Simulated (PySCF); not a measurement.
Gas-phase reaction: 2 C3H8 = C4H10 (n-butane) + 2 CH3

Energies from PySCF, thermal terms from the rigid-rotor harmonic-oscillator model, ideal gas at 1 bar. The comparison is the NASA 1993 polynomial table, which mixes measured and estimated data. † marks an energy on the PBE0/def2-TZVP geometry and frequencies; other levels use their own. Open shells (unrestricted): CH3 (multiplicity 2); the rest are closed-shell singlets.

M06-2X/def2-TZVP† gives ΔH°(298 K) = 380.4 kJ.

Problem. What does PBE/def2-SVP give, and where does the table lie?

Solution. PBE/def2-SVP: 393.5 kJ. Table: 377.4 kJ.
